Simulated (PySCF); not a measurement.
Gas-phase reaction: 3 SF6 + SF2 = 4 SF5

Energies from PySCF (xtb for GFN2), thermal terms from the rigid-rotor harmonic-oscillator model, ideal gas at 1 bar. Table values come from the NASA 1993 polynomials. After a fit of one offset per element over all species, the range-separated, M06-2X, PBE0/def2-QZVP and CCSD(T)/def2-TZVPP enthalpies, where run, lie to one side of the table for SF5 (+45 kJ/mol): a fault of the table's entry, another state or a shared error of the levels is possible; this was not checked at source. † marks an energy on the PBE0/def2-TZVP geometry and frequencies; other levels use their own. CCSD(T) freezes the core. 6-31G* has spherical d functions here. Open shells (unrestricted): SF5 (multiplicity 2); the rest are closed-shell singlets. GFN2 has no spin-polarisation term. B3LYP is the form with VWN-RPA correlation. For this reaction the table lies outside the span of B3LYP, M06-2X, MP2, PBE0, r2SCAN, ωB97M-V, ωB97X-V in their largest bases here; which side is off was not settled. CCSD(T) isn't extrapolated to the basis-set limit. The harmonic model lacks anharmonicity and excited electronic states, which grow with temperature; levels with a mode under 35 cm⁻¹ are left out. The table's entry may be an old estimate for SF2, SF5 (not checked at source).

| level | ΔH°(298 K), kJ | minus table | ΔG°(2000 K), kJ |
|---|---|---|---|
| table | 324.3 | - | 123.7 |
| B3LYP/6-31G* | 417.6 | 93.3 | 179.3 |
| B3LYP/def2-TZVP† | 399.6 | 75.3 | 175.8 |
| BLYP/def2-TZVP† | 311.7 | -12.6 | 87.8 |
| CCSD(T)/def2-SVP† | 575.4 | 251.1 | 351.5 |
| GFN2-xTB | 170.4 | -153.9 | -243.1 |
| M06-2X/def2-TZVP† | 532.7 | 208.4 | 308.9 |
| PBE/def2-TZVP† | 334.0 | 9.7 | 110.1 |
| PBE0/def2-TZVP | 425.9 | 101.6 | 202.1 |
| r2SCAN/def2-TZVP† | 370.6 | 46.3 | 146.8 |
